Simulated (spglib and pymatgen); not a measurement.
An unreduced description of a crystal follows.

```
Ta3Os
1.0
    1.15363     2.96469    -3.26387
   -1.46463     2.79355   -10.70933
    0.70716     4.37946     1.04568
Os Ta
1 3
Cartesian
  0.40643   2.65003  -1.40169
  0.04027   3.34842  -4.07902
 -0.32588   4.04681  -6.75635
 -0.69204   4.74520  -9.43368
```

Problem. Determine the space group and list the independent atoms.

Solution. Cubic, point group m-3m, Pearson symbol cF16; the primitive cell holds 4 atoms. Sites, in one of the equivalent choices of origin:

Space group Fm-3m (No. 225); a = 6.446 Å, b = 6.446 Å, c = 6.446 Å, α = 90.00°, β = 90.00°, γ = 90.00°

| atom | site | symmetry | x | y | z |
|---|---|---|---|---|---|
| Ta | 8c | -43m | 0.2500 | 0.2500 | 0.2500 |
| Ta | 4b | m-3m | 0.5000 | 0.5000 | 0.5000 |
| Os | 4a | m-3m | 0.0000 | 0.0000 | 0.0000 |

The structure is the DFT-relaxed one (GGA, GGA+U or r2SCAN) of Materials Project entry mp-1187197. Worked out with spglib and pymatgen to 0.01 Å.
